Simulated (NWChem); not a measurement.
```
             SMILES   formula       geometry optimised at
-  ----------------  --------  --------------------------
A       O=CCO[SiH3]  C2H6O2Si  B3LYP/6-31G* (spherical d)
B  O[C@H]1CO[SiH2]1  C2H6O2Si  B3LYP/6-31G* (spherical d)
C   FB(F)[C@@H](O)C  C2H5BF2O               PBE0/def2-SVP
D       O=C[SiH2]CO  C2H6O2Si  B3LYP/6-31G* (spherical d)
```

Problem. Rank by dipole moment, lowest first, as NWChem gives it at CAM-B3LYP/def2-TZVP. Flexible species stand in one conformer each, which need not be the lowest.

Solution. D (1.81 D), B (2.48 D), C (2.86 D), A (3.51 D)
